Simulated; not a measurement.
Worked example: relaxation of the atoms of ZnTe (R3m, 2 atoms in the cell).

Method: PBE (plane waves, PAW).

The change in words: one atom moved by 0.15 angstrom; relax: default → atoms; relax.f_tol: default → 0.001 eV/Å. Reference geometry:
```
CELL_PARAMETERS angstrom
      0.00000     3.04085     3.04085
      3.04085     0.00000     3.04085
      3.04085     3.04085     0.00000
ATOMIC_POSITIONS crystal
  Zn 0.00000 0.00000 0.00000
  Te 0.25000 0.25000 0.25000
```

Reference input (self-consistent single point, DFT, PBE, plane waves, default PAW files): basis.ecutwfc = 420 eV; kpoints.mp_grid.grid = 7 7 7; hamiltonian.xc = pbe; hamiltonian.pseudopotentials = {kind: paw} (the program's default PAW files); scf.occupations.method = fermi_dirac; scf.occupations.width = 0.05 eV. This run's input differs from it in these lines:

```diff
@@ -6,3 +6,3 @@
   atoms:
-    - { symbol: Zn, position: [0.000000, 0.000000, 0.000000] }
+    - { symbol: Zn, position: [0.014240, 0.014240, 0.014240] }
     - { symbol: Te, position: [0.250000, 0.250000, 0.250000] }
@@ -21,2 +21,4 @@
     width: 0.05 eV
+relax:
+  f_tol: 0.001
 output:
```

Log, with long lists cut:

```
   [... SCF lines of the steps left out ...]
relax step   1: F+E_penalty+E_count = -10299.83142452 eV  Δ(F+E_penalty+E_count) = +0.000e0 eV  max|allowed force component| = 6.106e-1 eV/Å  Δτ_max = 0.0000 Å  (6 SCF iters, dr2 threshold 1.00e-7 eV, accepted)
relax step   2: F+E_penalty+E_count = -10299.90279713 eV  Δ(F+E_penalty+E_count) = -7.137e-2 eV  max|allowed force component| = 5.754e-2 eV/Å  Δτ_max = 0.0659 Å  (5 SCF iters, dr2 threshold 2.33e-5 eV, accepted)
relax step   3: F+E_penalty+E_count = -10299.90370037 eV  Δ(F+E_penalty+E_count) = -9.032e-4 eV  max|allowed force component| = 5.595e-4 eV/Å  Δτ_max = 0.0090 Å  (4 SCF iters, dr2 threshold 2.07e-7 eV, accepted)
relax step   4: F+E_penalty+E_count = -10299.90370041 eV  Δ(F+E_penalty+E_count) = -3.822e-8 eV  max|allowed force component| = 6.086e-4 eV/Å  Δτ_max = 0.0000 Å  (4 SCF iters, accepted)
the relaxation is at rest under the 6 symmetry operations that the run kept from its start: a minimum is not shown …
Stability not checked: this state was not tested for a lower state beside it, because too few of the mixer's solves of this state at the end of the SCF gave a …
Free energy (F): -10299.903700 eV
Internal energy: -10299.903700 eV  (E = F + TS)
E sigma→0 (E₀):  -10299.903700 eV
Entropy (-TS):   -0.000000 eV (-0.000 meV/atom)
Fermi energy:    7.812757 eV
--- Forces (eV/Å), atoms counted from 1 ---
  atom   1  Zn    -0.00060963    -0.00060963    -0.00060963
   [... lines left out ...]
--- Relaxed structure (4 steps of the walk, 4 accepted, 0 SCFs on fresh bases) ---
  F+E_penalty+E_count = -10299.90370041 eV   max|allowed force component| = 6.086e-4 eV/Å
  atoms:
    - { symbol: Zn, position: [0.0071295472764558495, 0.007129547276455846, 0.0071295472764558495] }
    - { symbol: Te, position: [0.2571104527235441, 0.2571104527235441, 0.2571104527235441] }
```

The run converged. 

Summary of the result:
* **Free energy E − TS (on the zero of these files)**: -10299.9037 eV
* **Gap on the k-point mesh**: 1.30 eV
* **Pressure**: 2.32 GPa
* **Largest force (vector length)**: 0.001 eV/Å
* **Relaxation steps**: 4

The starting cell has typed, rounded lattice constants, without a prior relaxation at this level. Its lattice was rescaled by up to half a per cent. For this run, on top of that: one atom moved by 0.15 angstrom. Spin-orbit coupling is off. The relaxation keeps the symmetry of its start, so its end need not be a minimum. The program's pressure includes its estimate of the finite-basis (Pulay) stress.

Keys are those of the program.
